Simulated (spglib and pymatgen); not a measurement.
Simulated powder pattern, Fe Kα, λ = 1.93735 Å (kinematic, ideal powder, no thermal factors, no anomalous dispersion; the 14 strongest lines at most, above 1 %, up to 2θ = 90°):

| 2θ (°) | I/Imax (%) |
|---|---|
| 25.14 | 14 |
| 42.75 | 97 |
| 44.30 | 32 |
| 46.50 | 5.6 |
| 48.31 | 8.7 |
| 49.14 | 5.6 |
| 51.61 | 96 |
| 55.23 | 7.5 |
| 56.99 | 100 |
| 71.55 | 10 |
| 73.38 | 5.0 |
| 80.45 | 33 |
| 81.54 | 5.8 |
| 88.15 | 13 |

Question: Pick the candidate that matches the pattern.
A) Pr5Co19B6, P6/mmm (No. 191), a = b = 5.1387 Å, c = 16.5702 Å, α = β = 90.00°, γ = 120.00°
B) Pr2Co12P7, P-6 (No. 174), a = b = 8.9979 Å, c = 3.6983 Å, α = β = 90.00°, γ = 120.00°
C) Pr(CoB)4, P4₂/n, origin choice 1 (No. 86), a = b = 7.0506 Å, c = 3.7682 Å, α = β = γ = 90.00°
D) Pr2Co3Ge5, C2/c (No. 15), a = 11.3749 Å, b = 11.9768 Å, c = 5.8965 Å, α = γ = 90.00°, β = 120.31°

Answer: A, Pr5Co19B6, P6/mmm (No. 191), a = b = 5.1387 Å, c = 16.5702 Å, α = β = 90.00°, γ = 120.00°

Other candidates: Pr(CoB)4, DFT-relaxed, Materials Project mp-975663; Pr2Co12P7, DFT-relaxed, Materials Project mp-978102; Pr2Co3Ge5, DFT-relaxed, Materials Project mp-1190002.

The structure is the DFT-relaxed one (GGA, GGA+U or r2SCAN) of Materials Project entry mp-542034. (spglib and pymatgen; tolerance 0.01 Å.)
